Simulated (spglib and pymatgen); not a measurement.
Space group P-6m2 (No. 187); a = b = 4.297 Å, c = 4.779 Å, α = β = 90.00°, γ = 120.00°

| atom | site | symmetry | x | y | z |
|---|---|---|---|---|---|
| Sr | 1a | -6m2 | 0.0000 | 0.0000 | 0.0000 |
| Al | 1f | -6m2 | 0.6667 | 0.3333 | 0.5000 |
| Ge | 1d | -6m2 | 0.3333 | 0.6667 | 0.5000 |

Question: How many optical modes are there at Γ, of which symmetry, and which show in IR and Raman spectra?

Answer: Point group -6m2, 3 atoms in the primitive cell, 9 modes. Γ = 3E' + 3A2''. Acoustic: E' + A2''. IR active: 2E' + 2A2''. Raman active: 2E'. Silent: none. (Labels as in phonopy's character tables, standard setting.)

Structure: Materials Project mp-13311, relaxed with DFT. Analysis: spglib and pymatgen, 0.01 Å.
